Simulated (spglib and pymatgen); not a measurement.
Space group R-3, hexagonal axes (No. 148); a = 4.667 Å, b = 4.667 Å, c = 15.199 Å, α = 90.00°, β = 90.00°, γ = 120.00°

```
atom  site  symmetry       x       y       z
----  ----  --------  ------  ------  ------
Li      3a       -3.  0.0000  0.0000  0.0000
Cr      3b       -3.  0.0000  0.0000  0.5000
C       6c        3.  0.0000  0.0000  0.2436
O      18f         1  0.0154  0.2850  0.2445
```

All Cr atoms are moved by 0.15 Å along [100], the rest is kept.

**Question.** Give the symmetry of the changed crystal and its independent sites.

**Answer.** Triclinic, point group 1 (order 1, from 6), Pearson symbol aP10. Sites in one of the equivalent settings:

Space group P1 (No. 1); a = 4.667 Å, b = 4.667 Å, c = 5.738 Å, α = 66.01°, β = 66.01°, γ = 60.00°

```
atom  site  symmetry       x       y       z
----  ----  --------  ------  ------  ------
Li      1a         1  0.0000  0.0000  0.0000
Cr      1a         1  0.5321  0.5000  0.5000
C       1a         1  0.2436  0.2436  0.2691
C       1a         1  0.7564  0.7564  0.7309
O       1a         1  0.0405  0.4858  0.7335
O       1a         1  0.9595  0.5142  0.2665
O       1a         1  0.7401  0.0405  0.7335
O       1a         1  0.2599  0.9595  0.2665
O       1a         1  0.4858  0.7401  0.7335
O       1a         1  0.5141  0.2599  0.2665
```

Structure: Materials Project mp-770839, relaxed with DFT. By spglib and pymatgen, symprec 0.01 Å.
